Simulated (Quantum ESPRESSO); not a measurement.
# Magnetic state of MnCoO4 from several starts, part 2 of 2

A self-consistent run ends on one state, which hangs on the start. Several orders of MnCoO4 are started in Quantum ESPRESSO and their energies compared.

Quantum ESPRESSO 7.5; PBE; plane waves with GBRV 1.5 PBE potentials, no spin-orbit coupling.

So far, absolute magnetization (μB): step 2 (run 1, typed as ferro ++) 3.48.

### 3. Start 2: ferri +−

Input file pw.py:

```python
from ase import Atoms
from ase.calculators.espresso import Espresso, EspressoProfile

atoms = Atoms(['Mn', 'Co', 'O', 'O', 'O', 'O'],
    cell=[[3.065429, -3.092808, 0.0],
         [3.065429, 3.092808, 0.0],
         [0.0, 0.0, 2.916593]],
    scaled_positions=[[0.0, 0.0, 0.5],
         [0.5, 0.5, 0.0],
         [0.690421, 0.309579, 0.5],
         [0.200367, 0.200367, 0.0],
         [0.799633, 0.799633, 0.0],
         [0.309579, 0.690421, 0.5]],
    pbc=True,
    magmoms=[4.5, -3.0, 0.0, 0.0, 0.0, 0.0])
input_data = {
    'control': {'calculation': 'scf', 'prefix': 'pwscf', 'outdir': './tmp', 'disk_io': 'nowf'},
    'system': {'ecutwfc': 40.0, 'ecutrho': 280.0, 'nbnd': 39, 'occupations': 'smearing', 'smearing': 'fd', 'degauss': 0.00367493, 'nspin': 2},
    'electrons': {'conv_thr': 1.2e-08, 'electron_maxstep': 150, 'mixing_beta': 0.3},
}
atoms.calc = Espresso(
    profile=EspressoProfile(command='mpirun -n 2 pw.x -nk 2', pseudo_dir='pseudo'),
    pseudopotentials={'Co': 'co_pbe_v1.2.uspp.F.UPF', 'Mn': 'mn_pbe_v1.5.uspp.F.UPF', 'O': 'o_pbe_v1.2.uspp.F.UPF'},
    input_data=input_data,
    kpts=(8, 8, 8),
    koffset=(0, 0, 0))
energy = atoms.get_potential_energy(force_consistent=True)
print(f'free energy: {energy:.6f} eV')
print('site moments (muB):', atoms.get_magnetic_moments().round(3))
```

The run is started by

```sh
$ OMP_NUM_THREADS=1 python3 pw.py > pw.log
```

The log of the run:

```text
[banner, memory and clock lines left out]
free energy: -8692.338772 eV
site moments (muB): [ 2.22  -0.543 -0.081  0.003  0.003 -0.081]

--- espresso.pwo ---
Program PWSCF v.7.5 starts

Warning: card &CELL ignored
Warning: card &FCP ignored
Warning: card &RISM ignored

     Message from routine setup:
     using ibrav=0 with symmetry is DISCOURAGED, use correct ibrav instead

     bravais-lattice index     =            0
     lattice parameter (alat)  =       8.2290  a.u.
     unit-cell volume          =     373.2043 (a.u.)^3
     number of atoms/cell      =            6
     number of atomic types    =            3
     number of electrons       =        56.00
     number of Kohn-Sham states=           39
     kinetic-energy cutoff     =      40.0000  Ry
     charge density cutoff     =     280.0000  Ry
     scf convergence threshold =      1.2E-08
     mixing beta               =       0.3000
     number of iterations used =            8  plain     mixing
     Exchange-correlation= SLA  PW   PBE  PBE
                           (   1   4   3   4   0   0   0)

     celldm(1)=   8.228953  celldm(2)=   0.000000  celldm(3)=   0.000000
     celldm(4)=   0.000000  celldm(5)=   0.000000  celldm(6)=   0.000000

     crystal axes: (cart. coord. in units of alat)
               a(1) = (   0.703956  -0.710243   0.000000 )
               a(2) = (   0.703956   0.710243   0.000000 )
               a(3) = (   0.000000   0.000000   0.669777 )

     reciprocal axes: (cart. coord. in units 2 pi/alat)
               b(1) = (  0.710272 -0.703984  0.000000 )
               b(2) = (  0.710272  0.703984 -0.000000 )
               b(3) = ( -0.000000  0.000000  1.493035 )

     PseudoPot. # 1 for Mn read from file:
     mn_pbe_v1.5.uspp.F.UPF
     Pseudo is Ultrasoft + core correction, Zval = 15.0

     PseudoPot. # 2 for Co read from file:
     co_pbe_v1.2.uspp.F.UPF
     Pseudo is Ultrasoft + core correction, Zval = 17.0

     PseudoPot. # 3 for O  read from file:
     o_pbe_v1.2.uspp.F.UPF
     Pseudo is Ultrasoft + core correction, Zval =  6.0

     atomic species   valence    mass     pseudopotential
     Mn               15.00    54.93804     Mn( 1.00)
     Co               17.00    58.93319     Co( 1.00)
     O                 6.00    15.99900     O ( 1.00)

     Starting magnetic structure
     atomic species   magnetization
     Mn              0.300
     Co             -0.176
     O               0.000

      8 Sym. Ops., with inversion, found

   Cartesian axes

     site n.     atom                  positions (alat units)
         1        Mn     tau(   1) = (   0.0000000   0.0000000   0.3348884  )
         2        Co     tau(   2) = (   0.7039561   0.0000000   0.0000000  )
         3        O      tau(   3) = (   0.7039561  -0.2704906   0.3348884  )
         4        O      tau(   4) = (   0.2820991   0.0000000   0.0000000  )
         5        O      tau(   5) = (   1.1258130   0.0000000   0.0000000  )
         6        O      tau(   6) = (   0.7039561   0.2704906   0.3348884  )

     number of k points=   105  Fermi-Dirac smearing, width (Ry)=  0.0037

     Number of k-points >= 100: set verbosity='high' to print them.

     Dense  grid:    29525 G-vectors     FFT dimensions: (  45,  45,  30)

     Smooth grid:    12703 G-vectors     FFT dimensions: (  36,  36,  24)

     Check: negative core charge=   -0.000039
     Generating pointlists ...
     new r_m :   0.1806 (alat units)  1.4863 (a.u.) for type    1
     new r_m :   0.1740 (alat units)  1.4320 (a.u.) for type    2
     new r_m :   0.1740 (alat units)  1.4320 (a.u.) for type    3

     Initial potential from superposition of free atoms

     starting charge      54.4999, renormalised to      56.0000
     Starting wfcs are   42 randomized atomic wfcs

     Self-consistent Calculation

     iteration #  1     ecut=    40.00 Ry     beta= 0.30
     Davidson diagonalization with overlap
     ethr =  1.00E-02,  avg # of iterations =  4.7

     total energy              =    -636.67286149 Ry
     estimated scf accuracy    <       8.04947184 Ry

     total magnetization       =    -0.17 Bohr mag/cell
     absolute magnetization    =     6.24 Bohr mag/cell

     iteration #  2     ecut=    40.00 Ry     beta= 0.30
     Davidson diagonalization with overlap
     ethr =  1.00E-02,  avg # of iterations =  2.0

     total energy              =    -637.50347725 Ry
     estimated scf accuracy    <      10.35791924 Ry

     total magnetization       =     1.28 Bohr mag/cell
     absolute magnetization    =     4.02 Bohr mag/cell

     [... further iterations left out ...]

     iteration # 18     ecut=    40.00 Ry     beta= 0.30
     Davidson diagonalization with overlap
     ethr =  1.28E-10,  avg # of iterations =  2.0

     total energy              =    -638.87517185 Ry
     estimated scf accuracy    <       0.00000002 Ry

     total magnetization       =     1.81 Bohr mag/cell
     absolute magnetization    =     3.48 Bohr mag/cell

     iteration # 19     ecut=    40.00 Ry     beta= 0.30
     Davidson diagonalization with overlap
     ethr =  3.39E-11,  avg # of iterations =  2.0

     Magnetic moment per site  (integrated on atomic sphere of radius R)
     atom   1 (R=0.181)  charge= 11.7178  magn=  2.2205
     atom   2 (R=0.174)  charge= 13.8126  magn= -0.5430
     atom   3 (R=0.174)  charge=  5.0475  magn= -0.0814
     atom   4 (R=0.174)  charge=  5.0735  magn=  0.0034
     atom   5 (R=0.174)  charge=  5.0735  magn=  0.0034
     atom   6 (R=0.174)  charge=  5.0475  magn= -0.0814

     End of self-consistent calculation

     Number of k-points >= 100: set verbosity='high' to print the bands.

     the Fermi energy is    10.4470 ev

!    total energy              =    -638.87517187 Ry
     estimated scf accuracy    <          5.7E-09 Ry
     smearing contrib. (-TS)   =      -0.00200606 Ry
     internal energy E=F+TS    =    -638.87316581 Ry

     The total energy is F=E-TS. E is the sum of the following terms:
     one-electron contribution =    -355.44392282 Ry
     hartree contribution      =     206.37241736 Ry
     xc contribution           =     -87.97483257 Ry
     ewald contribution        =    -401.82682778 Ry

     total magnetization       =     1.80 Bohr mag/cell
     absolute magnetization    =     3.48 Bohr mag/cell

     convergence has been achieved in  19 iterations
```

Elapsed: 3.4 min, on 2 MPI ranks of Arm Neoverse V1, shared host; peak memory 0.54 GiB; 6.8 min of CPU time.

Spin moment in the atom's sphere by atom:

| atom | spin moment in the atom's sphere (μB) |
| --- | --- |
| Mn1 | 2.22 |
| Co2 | -0.54 |
| O3 | -0.08 |
| O4 | 0.00 |
| O5 | 0.00 |
| O6 | -0.08 |

Numbers from this step:

* smearing term TS: 0.02729 eV
* magnetization: 1.805 μB
* absolute magnetization: 3.48 μB
* final state: ferrimagnetic

### 4. Start 3: no spin polarisation

pw.py, as its differences from that of step 3:

```diff
@@ -13,7 +13,6 @@
          [0.309579, 0.690421, 0.5]],
-    pbc=True,
-    magmoms=[4.5, -3.0, 0.0, 0.0, 0.0, 0.0])
+    pbc=True)
 input_data = {
     'control': {'calculation': 'scf', 'prefix': 'pwscf', 'outdir': './tmp', 'disk_io': 'nowf'},
-    'system': {'ecutwfc': 40.0, 'ecutrho': 280.0, 'nbnd': 39, 'occupations': 'smearing', 'smearing': 'fd', 'degauss': 0.00367493, 'nspin': 2},
+    'system': {'ecutwfc': 40.0, 'ecutrho': 280.0, 'nbnd': 38, 'occupations': 'smearing', 'smearing': 'fd', 'degauss': 0.00367493},
     'electrons': {'conv_thr': 1.2e-08, 'electron_maxstep': 150, 'mixing_beta': 0.3},
@@ -28,2 +27 @@
 print(f'free energy: {energy:.6f} eV')
-print('site moments (muB):', atoms.get_magnetic_moments().round(3))
```

The run is started by

```sh
$ OMP_NUM_THREADS=1 python3 pw.py > pw.log
```

The log of the run:

```text
     [... lines left out ...]
free energy: -8691.776254 eV
--- espresso.pwo ---
Program PWSCF v.7.5 starts
     [... lines left out ...]
     number of atoms/cell      =            6
     [... lines left out ...]
     number of electrons       =        56.00
     number of Kohn-Sham states=           38
     kinetic-energy cutoff     =      40.0000  Ry
     charge density cutoff     =     280.0000  Ry
     scf convergence threshold =      1.2E-08
     [... lines left out ...]
      8 Sym. Ops., with inversion, found
     [... lines left out ...]
     number of k points=   105  Fermi-Dirac smearing, width (Ry)=  0.0037
     [... lines left out ...]
     iteration # 15     ecut=    40.00 Ry     beta= 0.30
     [... lines left out ...]
     the Fermi energy is    10.3479 ev
!    total energy              =    -638.83382759 Ry
     estimated scf accuracy    <          4.0E-09 Ry
     smearing contrib. (-TS)   =      -0.00379345 Ry
     [... lines left out ...]
     convergence has been achieved in  15 iterations
```

It took 77 s on 2 MPI ranks; peak memory 0.42 GiB; 2.6 min of CPU time.

Read from the output:

```yaml
smearing_term_ts: 0.05161 eV
final_state: non-magnetic (no spin polarisation)
```

### 5. The states side by side

An order is kept where moments of 0.15 μB or more survive with the typed signs; meshes match where a doubled cell samples the same k points as the first cell.

Ferrimagnetic means that a moment over 0.15 μB on a transition or rare-earth metal, induced ones included, opposes the net moment. Orders:

```
               start    final state  typed order kept  energy over the lowest (meV a seeded atom)  largest site moment (μB)  net moment (μB a cell of the first run)  mesh matched  CPU time (s)
            ferro ++  ferrimagnetic                no                                           0                      2.22                                    1.805           yes          1245
            ferri +-  ferrimagnetic               yes                                           0                      2.22                                    1.805           yes         410.4
no spin polarisation   non-magnetic                 -                                       281.3                         0                                        0           yes         153.7
```

### 6. Results

```
lowest state found    : ferrimagnetic (from ferro ++ and ferri +-)
largest site moment   : 2.22 μB
state without moments : 281 meV a seeded atom higher
```

In words: 1 start left the typed signs, so such an energy belongs to the state reached, not the one typed. Only these 3 starts were compared; other wavevectors, canted and longer-period orders were not. No Hubbard term acts here. In such compounds local and semilocal functionals without one often delocalise the d electrons, and can shrink or lose moments and miss the size, sign and order of the couplings. The smearing term is large for its width, so states at the Fermi level are partly filled: at this level the cell is a metal or has a gap of a few widths at most.

[Logs and program files are shortened in this print: banners, set-up blocks, solver, clock and traceback lines can be left out without a mark of their own.]

[Logs are printed without paths, hosts, clocks, repeated set-up lines and the standing remarks that a program may print on its own settings, such as how far it seeks lower states.]

[Hosts, paths, dates, database ids (printed as entryN), source tags and the programs' standing remarks are cut or masked in the printed files.]

[Where a cell is said to come from a database of computed structures, the database is the Materials Project.]
